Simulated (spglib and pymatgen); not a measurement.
**BaGdCuTe₃ in Cmcm**

```cif
data_Ba4Cu4Gd4Te12
_chemical_formula_sum 'Ba4 Gd4 Cu4 Te12'
_space_group_name_H-M_alt 'Cmcm'
_space_group_IT_number 63
_space_group_name_Hall '-C 2c 2'
_cell_length_a 4.46325
_cell_length_b 14.99407
_cell_length_c 11.55577
_cell_angle_alpha 90.000
_cell_angle_beta 90.000
_cell_angle_gamma 90.000
loop_
_space_group_symop_operation_xyz
  'x, y, z'
  '-x, -y, -z'
  '-x, -y, z+1/2'
  'x, y, -z+1/2'
  'x, -y, -z'
  '-x, y, z'
  '-x, y, -z+1/2'
  'x, -y, z+1/2'
  'x+1/2, y+1/2, z'
  '-x+1/2, -y+1/2, -z'
  '-x+1/2, -y+1/2, z+1/2'
  'x+1/2, y+1/2, -z+1/2'
  'x+1/2, -y+1/2, -z'
  '-x+1/2, y+1/2, z'
  '-x+1/2, y+1/2, -z+1/2'
  'x+1/2, -y+1/2, z+1/2'
loop_
_atom_site_label
_atom_site_type_symbol
_atom_site_symmetry_multiplicity
_atom_site_Wyckoff_symbol
_atom_site_fract_x
_atom_site_fract_y
_atom_site_fract_z
_atom_site_occupancy
Ba1 Ba 4 c 0.00000 0.25087 0.25000 1
Gd1 Gd 4 a 0.00000 0.00000 0.00000 1
Cu1 Cu 4 c 0.00000 0.53293 0.25000 1
Te1 Te 8 f 0.00000 0.63690 0.06496 1
Te2 Te 4 c 0.00000 0.06797 0.75000 1
```

Question: Describe the stacking of atomic layers parallel to (100) and the surface mesh of an ideal cut.

Answer: Surface mesh 11.556 Å × 14.994 Å, angle 90.0°, area 173.27 Å². The stacking repeats (up to a lateral shift) every 2.232 Å. Layers (atoms within 0.1 Å grouped), per mesh:

```csv
layer,height (Å),atoms,gap to next (Å)
1,0.00,Ba2 Cu2 Gd2 Te6,2.23
```

Coordinates from mp-1095273 of the Materials Project (computed, not measured). Worked out with spglib and pymatgen to 0.01 Å.
